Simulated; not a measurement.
The system is 1 ML Co on Ir(111), hcp site, 2 substrate layers.

The cell holds 3 atoms: 2 Ir and 1 Co. Cell: a = 2.709 Å, b = 2.709 Å, c = 18.295 Å, α = 90.0°, β = 90.0°, γ = 120.0°. pseudomorphic film on a typed substrate lattice, hard-sphere layer spacings, unrelaxed, 14 A of vacuum. Vacuum lies along c.

```xyz
3
Lattice="2.7091 0.0000 0.0000 -1.3545 2.3461 0.0000 0.0000 0.0000 18.2946" Properties=species:S:1:pos:R:3
Ir    0.0000    0.0000    7.0000
Ir    1.3545    0.7820    9.2119
Co    0.0000    0.0000   11.2945
```

Computed with an electronic-structure code: PBEsol; plane-wave spin-polarised DFT, collinear, PAW, exchange couplings from one run's states; PAW set soft_1. Run with cutoff 420 eV, 16×16×1 k-mesh, Fermi-Dirac occupations, smearing width 0.05 eV, search for lower states off, 24×24×1 mesh for the sums, bands up to c52, rigid moments, PAW set soft 1, starting moments 0 0 1.9 μB. The run is spin-polarised. Functional: PBEsol. Couplings at rigid moments, which can miss size and sign. The program's own search for lower states was off in the run that this rests on.

In doubt: couplings from runs with rigid moments are approximate, which bears on exchange couplings and what follows from them.

Question: What does the calculation give for the J_ij?

The strongest coupling is positive, which favours parallel moments, and the two atoms that it joins are parallel in this run. The largest J_ij, 18.7 meV, joins Co and Co at 2.71 Å; values above a tenth of it reach out to 2.71 Å.

Table of the J_ij, nearest shells first. Convention: E = -sum over ordered pairs i != j of J_ij e_i.e_j, unit vectors, each pair twice; J > 0 favours parallel moments.

| from | to | distance (Å) | count | J_ij (meV) |
| --- | --- | --- | --- | --- |
| Co3 | Co | 2.71 | 6 | 18.7 |
| Co3 | Co | 4.69 | 6 | 1.52 |
| Co3 | Co | 5.42 | 6 | -0.0466 |
| Co3 | Co | 7.17 | 12 | 0.211 |

Wall times in the study that this comes from, which may hold more runs than are used here (CoIr2, cutoff 420 eV), all on 4 threads of Arm Neoverse V1, shared host:

| run | level | atoms | k-mesh | runs | wall time |
| --- | --- | --- | --- | --- | --- |
| SCF | PBEsol, spin-polarised | 3 | 16×16×1 | 1 | 14 s |
| SCF | PBEsol, spin-polarised | 6 | 16×8×1 | 1 | 30 s |
| SCF, exchange couplings and bands, from a saved state | PBEsol, spin-polarised | 3 | 16×16×1 | 4 | 57 s to 5.3 min each |
| SCF and magnetic anisotropy, from a saved state | PBEsol, spin-polarised | 3 | 16×16×1 | 1 | 79 s |
| SCF, exchange couplings and bands, from a saved state (altered settings) | PBEsol, spin-polarised | 3 | 16×16×1 | 1 | 58 s |
| SCF, exchange couplings and bands, from a saved state | PBEsol, spin-polarised | 6 | 16×8×1 | 1 | 7.4 min |
| SCF, exchange couplings and bands, from a saved state | revPBE, spin-polarised | 3 | 16×16×1 | 1 | 76 s |

Each time is that of one step. Some steps read the files of earlier runs, which need not all be listed here.

[Logs and program files are shortened in this print: banners, set-up blocks, solver, clock and traceback lines can be left out without a mark of their own.]

[Logs are printed without paths, hosts, clocks, repeated set-up lines and the standing remarks that a program may print on its own settings, such as how far it seeks lower states.]

[Hosts, paths, dates, database ids (printed as entryN), source tags and the programs' standing remarks are cut or masked in the printed files.]

[Where a cell is said to come from a database of computed structures, the database is the Materials Project.]
